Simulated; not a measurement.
Calculation: PBE (plane waves, PAW).

Input of a path-integral MD segment:

Input for a build of the program from before 0.2:
```yaml
crystal:
  lattice:
    - [9.24, 0.0, 0.0]
    - [0.0, 9.24, 0.0]
    - [0.0, 0.0, 9.24]
  atoms:
    - { symbol: Li, position_ang: [1.5224713, 3.28961698, 3.15580933] }
    - { symbol: Li, position_ang: [1.08164713, 1.09747244, 3.38903015] }
    - { symbol: O, position_ang: [0.10526002, -0.05216525, -0.36106412] }
    - { symbol: Li, position_ang: [1.41910099, 1.20860985, 1.07465468] }
    - { symbol: Li, position_ang: [1.42964615, 3.53938434, 0.97886661] }
    - { symbol: O, position_ang: [0.33149017, 2.29379507, 1.98612712] }
    - { symbol: Li, position_ang: [3.65885372, 3.44276071, 0.93501146] }
    - { symbol: Li, position_ang: [3.57135286, 1.05602015, 0.88059732] }
    - { symbol: O, position_ang: [2.18403607, -0.03905202, 1.82404115] }
    - { symbol: Li, position_ang: [3.50990802, 0.85120076, 3.14140346] }
    - { symbol: Li, position_ang: [3.86093596, 3.15684768, 3.51809451] }
    - { symbol: O, position_ang: [2.49438981, 2.26252868, -0.24547924] }
    - { symbol: Li, position_ang: [1.22247486, 3.1285961, 7.78594411] }
    - { symbol: Li, position_ang: [1.31115154, 0.7738515, 7.92142734] }
    - { symbol: O, position_ang: [0.03482523, -0.10825617, 4.39875624] }
    - { symbol: Li, position_ang: [1.14569756, 0.75066837, 5.64701262] }
    - { symbol: Li, position_ang: [1.45759338, 3.36256199, 5.42256636] }
    - { symbol: O, position_ang: [0.12014875, 2.19300342, 6.61097085] }
    - { symbol: Li, position_ang: [3.7362602, 3.26429079, 5.67119607] }
    - { symbol: Li, position_ang: [3.46669587, 0.88897313, 5.46454591] }
    - { symbol: O, position_ang: [2.52731246, -0.24577079, 6.74436343] }
    - { symbol: Li, position_ang: [3.64862146, 1.05464933, 7.79810643] }
    - { symbol: Li, position_ang: [3.44312862, 3.23956755, 7.86127007] }
    - { symbol: O, position_ang: [2.50722867, 2.1568776, 4.40502352] }
    - { symbol: Li, position_ang: [1.04089637, 7.99249065, 3.23376592] }
    - { symbol: Li, position_ang: [1.05419639, 5.56538009, 3.16462051] }
    - { symbol: O, position_ang: [0.12836391, 4.3834799, -0.10523236] }
    - { symbol: Li, position_ang: [1.06318228, 5.60977031, 1.07698085] }
    - { symbol: Li, position_ang: [0.93654739, 8.21347482, 1.00372344] }
    - { symbol: O, position_ang: [-0.03479061, 6.81908314, 2.11276341] }
    - { symbol: Li, position_ang: [3.28030784, 7.86679497, 0.61395712] }
    - { symbol: Li, position_ang: [3.61415707, 5.67018742, 1.01749679] }
    - { symbol: O, position_ang: [2.26752846, 4.611422, 2.14543594] }
    - { symbol: Li, position_ang: [3.41221856, 5.57611274, 3.05379419] }
    - { symbol: Li, position_ang: [3.49168604, 7.94318074, 3.23219772] }
    - { symbol: O, position_ang: [2.32682729, 6.73683755, -0.229059] }
    - { symbol: Li, position_ang: [1.48119166, 7.73886757, 7.83013738] }
    - { symbol: Li, position_ang: [1.31633975, 5.28840569, 7.99156671] }
    - { symbol: O, position_ang: [0.01430321, 4.4781875, 4.32611589] }
    - { symbol: Li, position_ang: [1.35351911, 5.54882137, 5.69901544] }
    - { symbol: Li, position_ang: [1.30776195, 7.70849512, 5.63184764] }
    - { symbol: O, position_ang: [0.19229327, 6.66116785, 6.97117712] }
    - { symbol: Li, position_ang: [3.63047253, 7.81506965, 5.56862303] }
    - { symbol: Li, position_ang: [3.63020477, 5.78839579, 5.52562224] }
    - { symbol: O, position_ang: [2.38282835, 4.37514058, 6.72561701] }
    - { symbol: Li, position_ang: [3.78926345, 5.62059447, 7.86014957] }
    - { symbol: Li, position_ang: [3.66106487, 7.84830417, 7.67078427] }
    - { symbol: O, position_ang: [2.48645037, 6.75482656, 4.38597467] }
    - { symbol: Li, position_ang: [6.0119113, 3.08690329, 3.18779046] }
    - { symbol: Li, position_ang: [5.85172744, 1.16308446, 3.19665458] }
    - { symbol: O, position_ang: [4.7352639, -0.14407747, -0.29599288] }
    - { symbol: Li, position_ang: [5.88300605, 0.94978522, 0.92451404] }
    - { symbol: Li, position_ang: [6.22812257, 3.28049732, 0.75378095] }
    - { symbol: O, position_ang: [4.64568886, 2.01713657, 2.03273823] }
    - { symbol: Li, position_ang: [8.34861247, 3.18688366, 0.89518347] }
    - { symbol: Li, position_ang: [8.04999006, 0.80009457, 0.60443177] }
    - { symbol: O, position_ang: [6.97533138, -0.15555904, 1.93276313] }
    - { symbol: Li, position_ang: [8.12526015, 0.92400277, 2.97702611] }
    - { symbol: Li, position_ang: [8.40290831, 3.34649737, 3.18265616] }
    - { symbol: O, position_ang: [7.12626633, 2.0914025, -0.28679597] }
    - { symbol: Li, position_ang: [5.75187215, 3.23988441, 7.78460893] }
    - { symbol: Li, position_ang: [5.68213175, 0.97849016, 7.68969188] }
    - { symbol: O, position_ang: [4.66340933, -0.19008899, 4.39873392] }
    - { symbol: Li, position_ang: [5.67442293, 0.82657579, 5.56230732] }
    - { symbol: Li, position_ang: [5.98208483, 3.28281688, 5.50423114] }
    - { symbol: O, position_ang: [4.67602429, 2.04034882, 6.67355452] }
    - { symbol: Li, position_ang: [8.29096105, 3.2575387, 5.2992711] }
    - { symbol: Li, position_ang: [8.02870615, 1.12237422, 5.47359986] }
    - { symbol: O, position_ang: [7.02251861, -0.09325665, 6.57553207] }
    - { symbol: Li, position_ang: [8.16786294, 1.08918306, 7.69840588] }
    - { symbol: Li, position_ang: [8.20487442, 3.28311602, 7.71056763] }
    - { symbol: O, position_ang: [7.02092728, 2.02148986, 4.27357272] }
    - { symbol: Li, position_ang: [5.71452001, 7.79441156, 3.33475736] }
    - { symbol: Li, position_ang: [5.65934489, 5.36594023, 3.18273566] }
    - { symbol: O, position_ang: [4.77169109, 4.51976852, -0.35161078] }
    - { symbol: Li, position_ang: [6.0434771, 5.58880774, 1.03863439] }
    - { symbol: Li, position_ang: [5.76791245, 7.91959159, 0.96946077] }
    - { symbol: O, position_ang: [4.60705542, 6.74709127, 2.15608261] }
    - { symbol: Li, position_ang: [7.8120127, 7.74623314, 0.91971355] }
    - { symbol: Li, position_ang: [8.25430752, 5.67970342, 0.8167571] }
    - { symbol: O, position_ang: [7.1447209, 4.45749436, 2.01016695] }
    - { symbol: Li, position_ang: [7.90931007, 5.66757534, 3.26227277] }
    - { symbol: Li, position_ang: [7.8913056, 8.04879988, 3.06784291] }
    - { symbol: O, position_ang: [7.03412945, 6.6913119, -0.34692742] }
    - { symbol: Li, position_ang: [5.83291391, 7.98165502, 7.83698504] }
    - { symbol: Li, position_ang: [5.92557552, 5.56282157, 8.00887444] }
    - { symbol: O, position_ang: [4.81544485, 4.38293191, 4.46667818] }
    - { symbol: Li, position_ang: [5.93381608, 5.51085412, 5.52510576] }
    - { symbol: Li, position_ang: [6.10244619, 7.76816616, 5.63500539] }
    - { symbol: O, position_ang: [4.85891118, 6.73441651, 6.8173403] }
    - { symbol: Li, position_ang: [8.27791871, 8.10371079, 5.54215121] }
    - { symbol: Li, position_ang: [8.25539678, 5.63191875, 5.58486483] }
    - { symbol: O, position_ang: [7.04824029, 4.44187353, 6.62756538] }
    - { symbol: Li, position_ang: [8.25801191, 5.52698751, 7.79083591] }
    - { symbol: Li, position_ang: [8.35316969, 7.91027946, 7.7365988] }
    - { symbol: O, position_ang: [6.93862427, 6.62956471, 4.41420264] }
kpoints:
  mp_grid: { grid: [1, 1, 1] }
basis:
  ecutwfc: 420
  ecutrho_ratio: 4
  xc_grid: 2
hamiltonian:
  xc: pbe
  pseudopotentials: { kind: paw }
scf:
  occupations: { method: fermi_dirac, width: 0.0517 }
  n_bands: 210
  lower_state_search: "off"
md:
  timestep: 1.0
  n_steps: 232
  ensemble: nvt_langevin
  temperature: 600.0
  friction: 0.0246
  initial_velocities: maxwell_boltzmann
  seed: 550115
  beads: auto
  quantum_up_to: 820.0
output:
  stress: true
```

Lines of its output, one a step:

```
5 beads hold the quantum spread of springs up to 820 cm⁻¹ to 0.51 % (root mean square; 1.2 % at the most)
md step     0: t =     0.00 fs  T =   593.7 K  F+E_penalty+E_count = -31347.86681738 eV  E_kin = 7.367820 eV  of the centre of 5 beads  E_kin of the nuclei = 7.445376 eV  beads 0.0000 Å about it  conserved = -31309.32660331 eV  P_inst = 4.8328 GPa  (9 SCF iter…
md step     1: t =     1.00 fs  T =   558.0 K  F+E_penalty+E_count = -31347.75615233 eV  E_kin = 6.924076 eV  of the centre of 5 beads  E_kin of the nuclei = 7.468487 eV  beads 0.0084 Å about it  conserved = -31309.32479023 eV  P_inst = 4.8642 GPa  (37 SCF ite…
md step     2: t =     2.00 fs  T =   554.2 K  F+E_penalty+E_count = -31347.64057919 eV  E_kin = 6.876912 eV  of the centre of 5 beads  E_kin of the nuclei = 7.525820 eV  beads 0.0157 Å about it  conserved = -31309.32448892 eV  P_inst = 4.9057 GPa  (39 SCF ite…
md step     3: t =     3.00 fs  T =   545.9 K  F+E_penalty+E_count = -31347.51409001 eV  E_kin = 6.773651 eV  of the centre of 5 beads  E_kin of the nuclei = 7.601678 eV  beads 0.0218 Å about it  conserved = -31309.32408966 eV  P_inst = 4.9577 GPa  (39 SCF ite…
md step     4: t =     4.00 fs  T =   545.1 K  F+E_penalty+E_count = -31347.39579849 eV  E_kin = 6.764362 eV  of the centre of 5 beads  E_kin of the nuclei = 7.683618 eV  beads 0.0269 Å about it  conserved = -31309.32374579 eV  P_inst = 5.0065 GPa  (39 SCF ite…
md step     5: t =     5.00 fs  T =   569.7 K  F+E_penalty+E_count = -31347.32325387 eV  E_kin = 7.069767 eV  of the centre of 5 beads  E_kin of the nuclei = 7.757903 eV  beads 0.0307 Å about it  conserved = -31309.32427470 eV  P_inst = 5.0382 GPa  (40 SCF ite…
md step     6: t =     6.00 fs  T =   575.8 K  F+E_penalty+E_count = -31347.28800492 eV  E_kin = 7.144628 eV  of the centre of 5 beads  E_kin of the nuclei = 7.819489 eV  beads 0.0336 Å about it  conserved = -31309.32484328 eV  P_inst = 5.0573 GPa  (41 SCF ite…
md step     7: t =     7.00 fs  T =   578.3 K  F+E_penalty+E_count = -31347.25451580 eV  E_kin = 7.176387 eV  of the centre of 5 beads  E_kin of the nuclei = 7.876016 eV  beads 0.0362 Å about it  conserved = -31309.32536244 eV  P_inst = 5.0792 GPa  (42 SCF ite…
md step     8: t =     8.00 fs  T =   590.2 K  F+E_penalty+E_count = -31347.22069181 eV  E_kin = 7.323629 eV  of the centre of 5 beads  E_kin of the nuclei = 7.922523 eV  beads 0.0381 Å about it  conserved = -31309.32575697 eV  P_inst = 5.1016 GPa  (42 SCF ite…
md step     9: t =     9.00 fs  T =   605.8 K  F+E_penalty+E_count = -31347.18649661 eV  E_kin = 7.517267 eV  of the centre of 5 beads  E_kin of the nuclei = 7.960215 eV  beads 0.0397 Å about it  conserved = -31309.32684329 eV  P_inst = 5.1250 GPa  (44 SCF ite…
md step    10: t =    10.00 fs  T =   599.5 K  F+E_penalty+E_count = -31347.12589871 eV  E_kin = 7.438761 eV  of the centre of 5 beads  E_kin of the nuclei = 7.993912 eV  beads 0.0411 Å about it  conserved = -31309.32715993 eV  P_inst = 5.1605 GPa  (43 SCF ite…
md step    11: t =    11.00 fs  T =   582.3 K  F+E_penalty+E_count = -31347.04388052 eV  E_kin = 7.225187 eV  of the centre of 5 beads  E_kin of the nuclei = 8.023297 eV  beads 0.0425 Å about it  conserved = -31309.32717946 eV  P_inst = 5.1955 GPa  (44 SCF ite…
md step    12: t =    12.00 fs  T =   589.2 K  F+E_penalty+E_count = -31346.94994869 eV  E_kin = 7.311613 eV  of the centre of 5 beads  E_kin of the nuclei = 8.052094 eV  beads 0.0437 Å about it  conserved = -31309.32808881 eV  P_inst = 5.2335 GPa  (44 SCF ite…
md step    13: t =    13.00 fs  T =   593.5 K  F+E_penalty+E_count = -31346.84906638 eV  E_kin = 7.364567 eV  of the centre of 5 beads  E_kin of the nuclei = 8.076164 eV  beads 0.0446 Å about it  conserved = -31309.32757250 eV  P_inst = 5.2782 GPa  (43 SCF ite…
md step    14: t =    14.00 fs  T =   592.7 K  F+E_penalty+E_count = -31346.75496703 eV  E_kin = 7.355395 eV  of the centre of 5 beads  E_kin of the nuclei = 8.094355 eV  beads 0.0454 Å about it  conserved = -31309.32770677 eV  P_inst = 5.3206 GPa  (41 SCF ite…
md step    15: t =    15.00 fs  T =   597.6 K  F+E_penalty+E_count = -31346.65841817 eV  E_kin = 7.415571 eV  of the centre of 5 beads  E_kin of the nuclei = 8.110638 eV  beads 0.0459 Å about it  conserved = -31309.32773200 eV  P_inst = 5.3586 GPa  (42 SCF ite…
md step    16: t =    16.00 fs  T =   585.9 K  F+E_penalty+E_count = -31346.55138060 eV  E_kin = 7.269854 eV  of the centre of 5 beads  E_kin of the nuclei = 8.126266 eV  beads 0.0463 Å about it  conserved = -31309.32724482 eV  P_inst = 5.3927 GPa  (45 SCF ite…
md step    17: t =    17.00 fs  T =   586.1 K  F+E_penalty+E_count = -31346.45105637 eV  E_kin = 7.273176 eV  of the centre of 5 beads  E_kin of the nuclei = 8.140926 eV  beads 0.0467 Å about it  conserved = -31309.32742383 eV  P_inst = 5.4211 GPa  (43 SCF ite…
md step    18: t =    18.00 fs  T =   584.8 K  F+E_penalty+E_count = -31346.36099983 eV  E_kin = 7.256450 eV  of the centre of 5 beads  E_kin of the nuclei = 8.151782 eV  beads 0.0470 Å about it  conserved = -31309.32691324 eV  P_inst = 5.4430 GPa  (43 SCF ite…
md step    19: t =    19.00 fs  T =   582.2 K  F+E_penalty+E_count = -31346.27680343 eV  E_kin = 7.224905 eV  of the centre of 5 beads  E_kin of the nuclei = 8.164119 eV  beads 0.0474 Å about it  conserved = -31309.32715064 eV  P_inst = 5.4615 GPa  (43 SCF ite…
md step    20: t =    20.00 fs  T =   566.8 K  F+E_penalty+E_count = -31346.19997917 eV  E_kin = 7.033181 eV  of the centre of 5 beads  E_kin of the nuclei = 8.178069 eV  beads 0.0477 Å about it  conserved = -31309.32608395 eV  P_inst = 5.4752 GPa  (44 SCF ite…
md step    21: t =    21.00 fs  T =   543.4 K  F+E_penalty+E_count = -31346.14855582 eV  E_kin = 6.743478 eV  of the centre of 5 beads  E_kin of the nuclei = 8.184064 eV  beads 0.0478 Å about it  conserved = -31309.32472418 eV  P_inst = 5.4762 GPa  (44 SCF ite…
md step    22: t =    22.00 fs  T =   537.4 K  F+E_penalty+E_count = -31346.12166307 eV  E_kin = 6.668645 eV  of the centre of 5 beads  E_kin of the nuclei = 8.185022 eV  beads 0.0478 Å about it  conserved = -31309.32379547 eV  P_inst = 5.4692 GPa  (42 SCF ite…
md step    23: t =    23.00 fs  T =   550.9 K  F+E_penalty+E_count = -31346.13445629 eV  E_kin = 6.836427 eV  of the centre of 5 beads  E_kin of the nuclei = 8.182643 eV  beads 0.0478 Å about it  conserved = -31309.32427221 eV  P_inst = 5.4450 GPa  (43 SCF ite…
md step    24: t =    24.00 fs  T =   567.2 K  F+E_penalty+E_count = -31346.21677560 eV  E_kin = 7.038452 eV  of the centre of 5 beads  E_kin of the nuclei = 8.179541 eV  beads 0.0478 Å about it  conserved = -31309.32466350 eV  P_inst = 5.3996 GPa  (42 SCF ite…
md step    25: t =    25.00 fs  T =   569.4 K  F+E_penalty+E_count = -31346.34409895 eV  E_kin = 7.065519 eV  of the centre of 5 beads  E_kin of the nuclei = 8.180513 eV  beads 0.0479 Å about it  conserved = -31309.32472005 eV  P_inst = 5.3396 GPa  (42 SCF ite…
md step    26: t =    26.00 fs  T =   610.4 K  F+E_penalty+E_count = -31346.48622251 eV  E_kin = 7.575002 eV  of the centre of 5 beads  E_kin of the nuclei = 8.187838 eV  beads 0.0480 Å about it  conserved = -31309.32573190 eV  P_inst = 5.2609 GPa  (42 SCF ite…
md step    27: t =    27.00 fs  T =   627.4 K  F+E_penalty+E_count = -31346.65288420 eV  E_kin = 7.785312 eV  of the centre of 5 beads  E_kin of the nuclei = 8.191159 eV  beads 0.0481 Å about it  conserved = -31309.32714575 eV  P_inst = 5.1671 GPa  (44 SCF ite…
md step    28: t =    28.00 fs  T =   613.3 K  F+E_penalty+E_count = -31346.83061446 eV  E_kin = 7.610382 eV  of the centre of 5 beads  E_kin of the nuclei = 8.192070 eV  beads 0.0483 Å about it  conserved = -31309.32642769 eV  P_inst = 5.0691 GPa  (43 SCF ite…
md step    29: t =    29.00 fs  T =   621.6 K  F+E_penalty+E_count = -31347.00203287 eV  E_kin = 7.713887 eV  of the centre of 5 beads  E_kin of the nuclei = 8.193693 eV  beads 0.0487 Å about it  conserved = -31309.32735283 eV  P_inst = 4.9721 GPa  (43 SCF ite…
md step    30: t =    30.00 fs  T =   630.2 K  F+E_penalty+E_count = -31347.16645687 eV  E_kin = 7.819739 eV  of the centre of 5 beads  E_kin of the nuclei = 8.192205 eV  beads 0.0489 Å about it  conserved = -31309.32783166 eV  P_inst = 4.8773 GPa  (43 SCF ite…
md step    31: t =    31.00 fs  T =   615.8 K  F+E_penalty+E_count = -31347.31438424 eV  E_kin = 7.641436 eV  of the centre of 5 beads  E_kin of the nuclei = 8.190992 eV  beads 0.0492 Å about it  conserved = -31309.32678320 eV  P_inst = 4.7918 GPa  (44 SCF ite…
md step    32: t =    32.00 fs  T =   649.3 K  F+E_penalty+E_count = -31347.43009328 eV  E_kin = 8.057187 eV  of the centre of 5 beads  E_kin of the nuclei = 8.191329 eV  beads 0.0493 Å about it  conserved = -31309.32769475 eV  P_inst = 4.7206 GPa  (43 SCF ite…
md step    33: t =    33.00 fs  T =   672.2 K  F+E_penalty+E_count = -31347.51064651 eV  E_kin = 8.341893 eV  of the centre of 5 beads  E_kin of the nuclei = 8.189328 eV  beads 0.0492 Å about it  conserved = -31309.32852988 eV  P_inst = 4.6621 GPa  (43 SCF ite…
md step    34: t =
```
